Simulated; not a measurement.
**Input and output of a self-consistent single point for Li₂SnF₆ (P-31m, 9 atoms in the cell) (unnamed code)**

Method: PBE0, default PAW files made with PBE (plane waves; the unnamed code).

This input was run:

Input for the unnamed code:
```yaml
# Li2SnF6
crystal:
  lattice:
    - [4.88152600, 0.00000000, 0.00000000]
    - [-2.44076300, 4.22752500, 0.00000000]
    - [0.00000000, 0.00000000, 4.51217300]
  atoms:
    - { symbol: Li, position_ang: [2.44076544, 1.40917359, 2.25608650] }
    - { symbol: Li, position_ang: [-0.00000244, 2.81835141, 2.25608650] }
    - { symbol: Sn, position_ang: [0.00000000, 0.00000000, 0.00000000] }
    - { symbol: F, position_ang: [0.80323070, 1.39123620, 1.15073948] }
    - { symbol: F, position_ang: [1.63753230, 2.83628880, 3.36143352] }
    - { symbol: F, position_ang: [3.27506461, 0.00000000, 1.15073948] }
    - { symbol: F, position_ang: [1.60646139, 0.00000000, 3.36143352] }
    - { symbol: F, position_ang: [-1.63753230, 2.83628880, 1.15073948] }
    - { symbol: F, position_ang: [-0.80323070, 1.39123620, 3.36143352] }
basis:
  ecutwfc: 30.9 Ry
kpoints:
  mp_grid: { grid: [4, 4, 4] }
hamiltonian:
  xc: pbe0
  pseudopotentials: { kind: paw }
scf:
  occupations: { method: fixed }
output:
  forces: true
  eigenvalues: true
  stress: true
```

Log, with long lists cut:

```
WARN the atoms were moved onto the symmetric positions of the space group found under crystal.symmetry.tolerance 1.0e-5 (fractional …
WARN output.stress: scf.convergence.dr2_threshold = 1e-7 eV (the SCF's general default) is looser than the 9e-10 eV advised for a printed stress (1e-10 eV for …
WARN output.stress: scf.exx.energy_threshold = 1e-6 eV is looser than the 9e-8 eV advised for a stress under a hybrid functional (1e-8 eV for each atom of the …
WARN dft: RAYON_NUM_THREADS=1 ignored (pool sized by the plan → 1); use --threads N
Pseudopotentials: kind: paw
Pseudopotential: Li, paw, valence charge 3
Pseudopotential: Sn, paw, valence charge 14
Pseudopotential: F, paw, valence charge 7
davidson cushion auto → on  (no smearing: the cushion is to keep the highest requested band from converging to the state above it …
Crystal: 9 atoms, lattice volume = 93.117 Å³
Basis set: ecut = 420.4159175005146 eV, 1809 PW (Γ), exchange–correlation on 72×72×64 points (8 copies of the dense FFT grid, shifted against one another)
Bands: 40, of which v1, the nominal top of the filled ones, is band 31 counted from 1 (30 counted from 0)
Symmetry: 12 space group operations
Space group: P-31m (ITA 162), of the structure as read, at distance tolerance 4.5e-5 Å
k-points: 13 of 64
PAW frozen core: Sn, regenerated for the run's functional, and the local potential with it
PAW frozen core: F, regenerated for the run's functional, and the local potential with it
Initial density: superposition of atomic densities (neutral atoms: chi_scale 0, normalization atom), corrected by the library's trained network
Initial wavefunctions: pseudopotential atomic-orbital guess
Eigensolver: davidson
Functional: x = pbe(κ = 0.804, μ = 0.2195149727645171), c = pbe(β = 0.06672455060314922), warm-up for x = 0.75 pbe(κ = 0.804, μ = 0.2195149727645171) + 0.25 exact, c = pbe(β = 0.06672455060314922)
   [... inner SCF lines left out ...]
SCF 1 stopped early in 2 iterations: F = -11291.559007 eV  dr2 = 9.21e-5
Functional: x = 0.75 pbe(κ = 0.804, μ = 0.2195149727645171) + 0.25 exact, c = pbe(β = 0.06672455060314922)
Exchange kernel: α = 0.2500, full range, Wigner–Seitz truncation, v(0) = 11323.0029 eV·Å³, q-mesh 4×4×4, nearest image of the exchange supercell L = 18.05 Å, …
SCF 2 stopped early in 6 iterations: F = -11295.003556 eV  dr2 = 9.75e-7
hybrid outer 1: dexx = +2.836e-2 eV, tail = 9.02e-5 eV
Exchange kernel: α = 0.2500, full range, Wigner–Seitz truncation, v(0) = 11323.0029 eV·Å³, q-mesh 4×4×4, nearest image of the exchange supercell L = 18.05 Å, …
SCF 3 converged in 5 iterations: F = -11295.003985 eV  dr2 = 2.09e-10
hybrid outer 2: dexx = +8.954e-7 eV, tail = 1.99e-8 eV, Δε = 7.28e-3 eV (about 1.66e-4 eV left of the loop's levels), ΔF = 1.67e-2 eV/Å (tail 1.83e-3)
Exchange kernel: α = 0.2500, full range, Wigner–Seitz truncation, v(0) = 11323.0029 eV·Å³, q-mesh 4×4×4, nearest image of the exchange supercell L = 18.05 Å, …
SCF 4 converged in 2 iterations: F = -11295.003985 eV  dr2 = 8.87e-11
hybrid outer 3: dexx = +4.031e-10 eV, tail = 2.45e-10 eV, Δε = 4.62e-5 eV (about 6.14e-6 eV left of the loop's levels), ΔF = 1.77e-4 eV/Å (tail 1.89e-4)
the search or the solves at the SCF's close seem to have found levels that the self-consistency loop had missed (the run counts 3) …
hybrid SCF converged: 3 outer / 13 inner (+2 warm-up), last move |dexx| = 4.03e-10 eV, tail = 2.45e-10 eV
Stability not checked (fock_operator)
Free energy (F): -11295.003985 eV
Frozen-core exchange: fock
Harris-Foulkes:  -11295.003985 eV  (|F-HF|=1.46e-11)
Internal energy: -11295.003985 eV  (E = F + TS)
E sigma→0 (E₀):  -11295.003985 eV
Fermi energy:    0.137722 eV
--- Per-component energies (eV) ---
  E_band       = -667.328495
  E_kinetic    = 1488.170986
  E_local      = -4558.980968  (includes V_loc(G=0)·N_el)
  E_nonlocal   = 338.116988
  E_hartree    = 1891.892617
  E_xc         = -676.778607
  E_vxc        = -567.385770  (∫ρ·V_xc dr)
  E_exx        = -246.538497  (= α·E_x^exact, valence–valence)
  E_paw        = -5361.352632  (= ΣΔE_a)
  E_vpaw       = -657.970574  (= ΣTr[D̂ρ^β])
  E_aug_tail   = 0.012462  (compensation charges beyond the density's cutoff)
  E_ewald      = -4169.646940
  E_core_change = 0.100606  (= ΣΔE_core)
  E_smearing   = -0.000000  (= −TS)
  E_closure    = 0.000000  (closes the sum)
  Σ components = -11295.003985   (vs F -11295.003985, Δ=1.82e-12)
--- Forces (eV/Å), atoms counted from 1 ---
  atom   1  Li     0.00000000    -0.00000000     0.00000000
  atom   2  Li     0.00000000     0.00000000     0.00000000
  atom   3  Sn     0.00000000     0.00000000     0.00000000
  atom   4  F     -0.05982556    -0.10362091    -0.11245242
  atom   5  F      0.05982556     0.10362091     0.11245242
  atom   6  F      0.11965112    -0.00000000    -0.11245242
  atom   7  F     -0.11965112     0.00000000     0.11245242
  atom   8  F     -0.05982556     0.10362091    -0.11245242
  atom   9  F      0.05982556    -0.10362091     0.11245242
  max |Σ_I F_I| component: 2.78e-17 eV/Å
--- Stress (GPa, compression-positive) ---
        2.490916       0.000000      -0.000000
        0.000000       2.490916       0.000000
       -0.000000       0.000000       2.765268
  P = ⅓ Tr σ = 2.5824 GPa (25.824 kbar)
  The stress holds the Pulay correction. Without it, at fixed plane waves, as pw.x and ABINIT print it: P = 2.1492 GPa
--- Band table (eV; the first three rows and the last of 13) ---
  k-point 0: bands = ["-42.2578", "-42.2248", "-22.2571", "-22.1434", "-22.1434", "-21.3934", "-21.2837", "-21.2837", "-18.9630", "-18.9630", "-18.9619", "-18.0546", "-18.0546", "-5.2876", "-2.6054", "-2.6054", "-2.4298", "-2.2728", "-1.7870", [...]
  k-point 1: bands = ["-42.2577", "-42.2248", "-22.1534", "-22.1522", "-22.1522", "-21.5144", "-21.2758", "-21.2758", "-18.9634", "-18.9634", "-18.9580", "-18.0435", "-18.0435", "-5.0725", "-3.1917", "-3.1917", "-2.6518", "-2.0285", "-1.8130", [...]
  k-point 2: bands = ["-42.2577", "-42.2248", "-22.1609", "-22.1609", "-21.9777", "-21.7073", "-21.2679", "-21.2679", "-18.9640", "-18.9640", "-18.9541", "-18.0322", "-18.0322", "-4.8097", "-3.5359", "-3.5359", "-2.9152", "-1.9961", "-1.9961", [...]
  k-point 12: bands = ["-42.2467", "-42.2357", "-22.1963", "-22.1514", "-21.8868", "-21.4766", "-21.4553", "-21.3783", "-18.9621", "-18.9613", "-18.9548", "-18.0692", "-18.0358", "-5.0051", "-3.2934", "-3.1814", "-2.7503", "-2.0318", "-2.0207", [...]
```

The run converged, with 15 iterations in all over 4 SCF loops.

The starting cell comes from a database of computed structures (which also holds hypothetical and non-ambient phases and stackings), without a prior relaxation at this level. Its lattice was rescaled by a random factor within 2.5 % of one. The unnamed code's pressure includes its estimate of the finite-basis (Pulay) stress.

Cost on one core of a shared machine: roughly 60 s.
